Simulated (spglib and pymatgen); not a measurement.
Space group I4/mcm (No. 140); a = b = 8.4250 Å, c = 13.4734 Å, α = β = γ = 90.00°

```tsv
atom	site	symmetry	x	y	z
In	4c	4/m..	0.0000	0.0000	0.0000
In	16l	..m	0.1462	0.3538	0.1658
Bi	4a	422	0.0000	0.0000	0.2500
Bi	8h	m.2m	0.3508	0.1492	0.0000
```

In the conventional cell, repeated periodically, the Bi atom at (0.0000, 0.0000, 0.2500) of the first cell is replaced by Sc; no atom relaxes.

What space group results, and how do the sites split?

Tetragonal, point group 422 (order 8, from 16), Pearson symbol tP32. (No energy is implied.) Sites in one of the equivalent settings:

Space group P422 (No. 89); a = b = 8.4250 Å, c = 13.4734 Å, α = β = γ = 90.00°

| atom | site | symmetry | x | y | z |
|---|---|---|---|---|---|
| In | 2h | 4.. | 0.5000 | 0.5000 | 0.2500 |
| In | 2g | 4.. | 0.0000 | 0.0000 | 0.2500 |
| In | 8p | 1 | 0.3538 | 0.1462 | 0.0842 |
| Bi | 1c | 422 | 0.5000 | 0.5000 | 0.0000 |
| Sc | 1a | 422 | 0.0000 | 0.0000 | 0.0000 |
| Bi | 8p | 1 | 0.1492 | 0.3508 | 0.2500 |
| In | 8p | 1 | 0.3538 | 0.1462 | 0.4158 |
| Bi | 1b | 422 | 0.0000 | 0.0000 | 0.5000 |
| Bi | 1d | 422 | 0.5000 | 0.5000 | 0.5000 |

The structure is the DFT-relaxed one (GGA, GGA+U or r2SCAN) of Materials Project entry mp-23180. By spglib and pymatgen, symprec 0.01 Å.
